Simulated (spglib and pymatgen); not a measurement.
# Ba₂YGaTe₅: a form to analyse

Here is the system:

```xyz
18
Lattice="2.2499 -10.2311 0.0000 2.2499 10.2311 0.0000 0.0000 0.0000 14.3102" Properties=species:S:1:pos:R:3 pbc="T T T"
Ba     2.2499    -7.6242     2.5658
Ba     2.2499     7.6242     9.7209
Ba     2.2499    -7.7511    11.7029
Ba     2.2499     7.7511     4.5478
Y      2.2499    -6.0425     6.8546
Y      2.2499     6.0425    14.0097
Ga     2.2499    -1.2380     1.0933
Ga     2.2499     1.2380     8.2484
Te     2.2499    -3.0530     7.1165
Te     2.2499     3.0530    14.2716
Te     2.2499    -4.1784    11.9548
Te     2.2499     4.1784     4.7997
Te     2.2499    -3.8142     1.8861
Te     2.2499     3.8142     9.0412
Te     2.2499     0.0205     3.3457
Te     2.2499    -0.0205    10.5009
Te     2.2499    -9.2776     6.7230
Te     2.2499     9.2776    13.8781
```

Problem. Determine the space group and list the independent atoms.

Solution. Orthorhombic, point group mm2, Pearson symbol oS36; the primitive cell holds 18 atoms. Sites, in one of the equivalent choices of origin:

Space group Cmc2₁ (No. 36); a = 4.500 Å, b = 20.462 Å, c = 14.310 Å, α = β = γ = 90.00°

| atom | site | symmetry | x | y | z |
|---|---|---|---|---|---|
| Ba | 4a | m.. | 0.0000 | 0.1274 | 0.8207 |
| Ba | 4a | m.. | 0.0000 | 0.1212 | 0.1822 |
| Y | 4a | m.. | 0.0000 | 0.2047 | 0.5210 |
| Ga | 4a | m.. | 0.0000 | 0.5605 | 0.4236 |
| Te | 4a | m.. | 0.0000 | 0.6492 | 0.0027 |
| Te | 4a | m.. | 0.0000 | 0.2958 | 0.1646 |
| Te | 4a | m.. | 0.0000 | 0.6864 | 0.3682 |
| Te | 4a | m.. | 0.0000 | 0.4990 | 0.2662 |
| Te | 4a | m.. | 0.0000 | 0.0466 | 0.5302 |

The structure is the DFT-relaxed one (GGA, GGA+U or r2SCAN) of Materials Project entry mp-1189739. Worked out with spglib and pymatgen to 0.01 Å.
